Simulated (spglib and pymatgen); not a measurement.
Space group Immm (No. 71); a = 4.4208 Å, b = 10.1015 Å, c = 13.1282 Å, α = β = γ = 90.00°

```csv
atom,site,symmetry,x,y,z
La,2d,mmm,0.0000,0.5000,0.0000
La,4j,mm2,0.5000,0.0000,0.1833
Al,2a,mmm,0.0000,0.0000,0.0000
Al,4h,m2m,0.5000,0.2162,0.0000
Al,8l,m..,0.0000,0.1328,0.3344
Al,8l,m..,0.0000,0.2260,0.1366
```

In the conventional cell, repeated periodically, the Al atom at (0.0000, 0.0000, 0.0000) of the first cell is removed; no atom relaxes.

Problem. What space group results, and how do the sites split?

Solution. Orthorhombic, point group mmm (order 8, from 8), Pearson symbol oP27. Geometry alone; nothing is said of energy. Sites in one of the equivalent settings:

Space group Pmmm (No. 47); a = 4.4208 Å, b = 10.1015 Å, c = 13.1282 Å, α = 90.00°, β = 90.00°, γ = 90.00°

```
atom  site  symmetry       x       y       z
----  ----  --------  ------  ------  ------
La      1e       mmm  0.0000  0.5000  0.0000
La      2r       mm2  0.0000  0.5000  0.3167
Al      2o       m2m  0.5000  0.2162  0.0000
Al      4v       m..  0.5000  0.3672  0.1656
Al      4u       m..  0.0000  0.2260  0.1366
La      1d       mmm  0.5000  0.0000  0.5000
La      2s       mm2  0.5000  0.0000  0.1833
Al      1h       mmm  0.5000  0.5000  0.5000
Al      2n       m2m  0.0000  0.2838  0.5000
Al      4u       m..  0.0000  0.1328  0.3344
Al      4v       m..  0.5000  0.2740  0.3634
```

The structure is the DFT-relaxed one (GGA, GGA+U or r2SCAN) of Materials Project entry mp-16505. By spglib and pymatgen, symprec 0.01 Å.
